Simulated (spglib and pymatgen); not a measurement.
## Sr₂EuCu₃(PbO₄)₂: a form to analyse

A powder of Sr2EuCu3(PbO4)2 is tetragonal.

Simulated powder pattern, Cu Kα, λ = 1.54184 Å (kinematic, ideal powder, no thermal factors, no anomalous dispersion; the 18 strongest lines at most, above 1 %, up to 2θ = 90°):

| 2θ (°) | I/Imax (%) |
|---|---|
| 10.98 | 9.1 |
| 23.80 | 27 |
| 27.66 | 10 |
| 32.18 | 100 |
| 32.96 | 65 |
| 40.98 | 15 |
| 43.55 | 21 |
| 44.98 | 8.4 |
| 47.30 | 30 |
| 56.69 | 8.4 |
| 56.88 | 15 |
| 58.36 | 38 |
| 64.34 | 7.4 |
| 67.32 | 9.7 |
| 69.12 | 9.2 |
| 76.86 | 7.4 |
| 78.30 | 8.1 |
| 78.73 | 10 |

Assign Miller indices and find the cell.

Centring P, a = b = 3.8436 Å, c = 16.1227 Å, α = β = γ = 90.00°. Lines: 10.98° (002), 23.80° (101), 27.66° (005), 32.18° (104), 32.96° (110), 40.98° (106), 43.55° (115), 44.98° (008), 47.30° (200), 56.69° (109), 56.88° (118), 58.36° (214), 64.34° (216), 67.32° (208), 69.12° (220), 76.86° (219), 78.30° (304), 78.73° (310). The structure behind the pattern has space group P4/mmm (No. 123); the lines alone need not fix it.

The structure is the DFT-relaxed one (GGA, GGA+U or r2SCAN) of Materials Project entry mp-20041. Worked out with spglib and pymatgen to 0.01 Å.
